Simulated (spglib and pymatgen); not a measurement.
# LaGa$_{3}$Cu: a form to analyse

```
CELL_PARAMETERS angstrom
     -2.12687     2.12687     5.26010
      2.12687    -2.12687     5.26010
      2.12687     2.12687    -5.26010
ATOMIC_POSITIONS crystal
  La 0.00000 0.00000 0.00000
  Ga 0.61998 0.61998 0.00000
  Ga 0.38002 0.38002 0.00000
  Ga 0.75000 0.25000 0.50000
  Cu 0.25000 0.75000 0.50000
```

Problem. Compute the reciprocal basis b1, b2, b3 (a_i·b_j = 2π δ_ij).

Solution. rows in 1/Å:
```
0.0000  1.4771  0.5972
1.4771  0.0000  0.5972
1.4771  1.4771  0.0000
```

Zone volume 2.606 Å⁻³.

Problem. Reduce the Γ-centred 8×8×8 Monkhorst–Pack mesh by symmetry and time reversal: how many points are left?

Solution. 59 of 512.

The structure is the DFT-relaxed one (GGA, GGA+U or r2SCAN) of Materials Project entry mp-1222853. Analysis: spglib and pymatgen, 0.01 Å.
